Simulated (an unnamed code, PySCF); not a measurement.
Process, species as SMILES: CCC[S-] -> CC[CH-]S
Each molecule is optimised on its own at B3LYP-D3(BJ)/def2-TZVP (unnamed code), one conformer each, not searched for the lowest. Frequencies are from the unnamed code or PySCF.

Property: isomerisation energy (enthalpy at 298 K, with B3LYP-D3(BJ) rigid-rotor harmonic-oscillator terms), in kcal/mol. Correlated levels leave the core frozen unless marked. No spin-orbit coupling. Non-relativistic. Anions need diffuse functions: aug- sets have them; def2-D sets add few; the other sets have none. Basis-set limits of correlation are two-point, X^-3; Hartree-Fock from the larger set. [CCSD(T)-MP2]/basis is that difference in the basis named.

RI-MP2/CBS(aug-cc-pV(T+d)Z,aug-cc-pV(Q+d)Z)+[CCSD(T)-MP2]/aug-cc-pV(T+d)Z (unnamed code) gives 41.7 kcal/mol.

Question: Another calculation gave 42.3 kcal/mol. Which level was it?
A. HF/def2-TZVPD (PySCF)
B. CAM-B3LYP/def2-TZVPD (unnamed code)
C. PBE/def2-TZVPD (unnamed code)

Answer: B, CAM-B3LYP/def2-TZVPD (unnamed code). The others give 38.4 (PBE), 47.4 (HF) kcal/mol.
